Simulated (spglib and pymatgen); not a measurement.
```cif
data_In4Pr4Pt16
_chemical_formula_sum 'Pr4 In4 Pt16'
_space_group_name_H-M_alt 'F-43m'
_space_group_IT_number 216
_space_group_name_Hall 'F -4 2 3'
_cell_length_a 7.67865
_cell_length_b 7.67865
_cell_length_c 7.67865
_cell_angle_alpha 90.000
_cell_angle_beta 90.000
_cell_angle_gamma 90.000
loop_
_atom_site_label
_atom_site_type_symbol
_atom_site_symmetry_multiplicity
_atom_site_Wyckoff_symbol
_atom_site_fract_x
_atom_site_fract_y
_atom_site_fract_z
_atom_site_occupancy
Pr1 Pr 4 a 0.00000 0.00000 0.00000 1
In1 In 4 d 0.75000 0.75000 0.75000 1
Pt1 Pt 16 e 0.37570 0.37570 0.37570 1
```

Question: Compute the powder pattern for Cu Kα radiation (λ = 1.54184 Å).

Answer: Simulated powder pattern, Cu Kα, λ = 1.54184 Å (kinematic, ideal powder, no thermal factors, no anomalous dispersion; the 30 strongest lines at most, above 1 %, up to 2θ = 90°):

```
2θ (°)  d (Å)  I/Imax (%)          hkl
------  -----  ----------  -----------
20.03   4.433          23        (111)
32.99   2.715          16        (220)
38.90   2.315         100        (311)
40.70   2.217          55        (222)
47.36   1.920          12        (400)
51.90   1.762         6.2        (331)
58.92   1.567         5.8        (422)
62.89   1.478          33  (511)+(333)
69.21   1.357          31        (440)
72.88   1.298         4.7        (531)
78.84   1.214         2.5        (620)
82.35   1.171          12        (533)
83.51   1.158          22        (622)
88.15   1.108         3.1        (444)
```

Coordinates from mp-1077228 of the Materials Project (computed, not measured). Worked out with spglib and pymatgen to 0.01 Å.
